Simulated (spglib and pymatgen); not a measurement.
Space group Pnma (No. 62); a = 6.570 Å, b = 5.132 Å, c = 9.849 Å, α = 90.00°, β = 90.00°, γ = 90.00°

| atom | site | symmetry | x | y | z |
|---|---|---|---|---|---|
| Dy | 4c | .m. | 0.3184 | 0.2500 | 0.4450 |
| Dy | 4c | .m. | 0.0317 | 0.7500 | 0.2832 |
| Re | 4c | .m. | 0.2782 | 0.2500 | 0.1341 |
| C | 4c | .m. | 0.0447 | 0.2500 | 0.2589 |
| C | 4c | .m. | 0.1765 | 0.2500 | 0.9501 |

Problem. Expand the sites to the full conventional cell.

Solution. 20 atoms, in fractional coordinates:

```json
[
 {"atom": "Dy", "x": "0.1816", "y": "0.7500", "z": "0.9450"},
 {"atom": "Dy", "x": "0.3184", "y": "0.2500", "z": "0.4450"},
 {"atom": "Dy", "x": "0.6816", "y": "0.7500", "z": "0.5550"},
 {"atom": "Dy", "x": "0.8184", "y": "0.2500", "z": "0.0550"},
 {"atom": "Dy", "x": "0.0317", "y": "0.7500", "z": "0.2832"},
 {"atom": "Dy", "x": "0.4683", "y": "0.2500", "z": "0.7832"},
 {"atom": "Dy", "x": "0.5317", "y": "0.7500", "z": "0.2168"},
 {"atom": "Dy", "x": "0.9683", "y": "0.2500", "z": "0.7168"},
 {"atom": "Re", "x": "0.2218", "y": "0.7500", "z": "0.6341"},
 {"atom": "Re", "x": "0.2782", "y": "0.2500", "z": "0.1341"},
 {"atom": "Re", "x": "0.7218", "y": "0.7500", "z": "0.8659"},
 {"atom": "Re", "x": "0.7782", "y": "0.2500", "z": "0.3659"},
 {"atom": "C", "x": "0.0447", "y": "0.2500", "z": "0.2589"},
 {"atom": "C", "x": "0.4553", "y": "0.7500", "z": "0.7589"},
 {"atom": "C", "x": "0.5447", "y": "0.2500", "z": "0.2411"},
 {"atom": "C", "x": "0.9553", "y": "0.7500", "z": "0.7411"},
 {"atom": "C", "x": "0.1765", "y": "0.2500", "z": "0.9501"},
 {"atom": "C", "x": "0.3235", "y": "0.7500", "z": "0.4501"},
 {"atom": "C", "x": "0.6765", "y": "0.2500", "z": "0.5499"},
 {"atom": "C", "x": "0.8235", "y": "0.7500", "z": "0.0499"}
]
```

Coordinates from mp-1188135 of the Materials Project (computed, not measured). (spglib and pymatgen; tolerance 0.01 Å.)
